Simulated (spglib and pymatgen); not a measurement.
```cif
data_Co4Ho4Si4
_chemical_formula_sum 'Ho4 Co4 Si4'
_space_group_name_H-M_alt 'Pnma'
_space_group_IT_number 62
_space_group_name_Hall '-P 2ac 2n'
_cell_length_a 6.86328
_cell_length_b 4.18980
_cell_length_c 6.81872
_cell_angle_alpha 90.000
_cell_angle_beta 90.000
_cell_angle_gamma 90.000
loop_
_atom_site_label
_atom_site_type_symbol
_atom_site_symmetry_multiplicity
_atom_site_Wyckoff_symbol
_atom_site_fract_x
_atom_site_fract_y
_atom_site_fract_z
_atom_site_occupancy
Ho1 Ho 4 c 0.02145 0.25000 0.80898 1
Co1 Co 4 c 0.34963 0.25000 0.06790 1
Si1 Si 4 c 0.19425 0.25000 0.39444 1
```

### Question
How many optical modes are there at Γ, of which symmetry, and which show in IR and Raman spectra?

### Answer
Point group mmm, 12 atoms in the primitive cell, 36 modes. Γ = 6Ag + 3B1g + 6B2g + 3B3g + 3Au + 6B1u + 3B2u + 6B3u. Acoustic: B1u + B2u + B3u. IR active: 5B1u + 2B2u + 5B3u. Raman active: 6Ag + 3B1g + 6B2g + 3B3g. Silent: 3Au. (Labels as in phonopy's character tables, standard setting.)

### Question
Can this crystal be polar, piezoelectric or chiral, and how many independent tensor components has it?

### Answer
* **Point group**: mmm
* **Centre of inversion**: yes
* **Chiral (Sohncke) group**: no
* **Spontaneous polarisation**: forbidden
* **Dielectric tensor**: 3 independent; non-zero ε11, ε22, ε33
* **Piezoelectric tensor**: all zero
* **Elastic tensor**: 9 independent; non-zero C11, C12, C13, C22, C23, C33, C44, C55, C66

(Cartesian frame: a along x, b in the xy plane; Voigt indices.)

Coordinates from mp-510688 of the Materials Project (computed, not measured). (spglib and pymatgen; tolerance 0.01 Å.)
